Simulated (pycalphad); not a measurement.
## Effect of Cr content in Al-Cr

Computed with pycalphad from the COST 507 light-alloy database (1999), at 1 atm. The database dates from 1999; later assessments differ in places, in temperatures and in the compounds included. Phase fractions are per mole of atoms.

Question: One of these alloys has its liquidus at 1324 K, its solidus at 1043 K, and holds AL11CR2 0.90, AL13CR2 0.10 at 800 K. Which?
A) Al-25.64Cr (wt.%)
B) Al-45.66Cr (wt.%)
C) Al-61.71Cr (wt.%)

Answer: A, Al-25.64Cr (wt.%). The others: Al-45.66Cr (wt.%), liquidus 1560, solidus 1298; Al-61.71Cr (wt.%), liquidus 1724, solidus 1597

Database names, with the compositions (at.%) that they take in these runs: AL11CR2: Al 85 Cr 15; AL13CR2: Al 87 Cr 13.
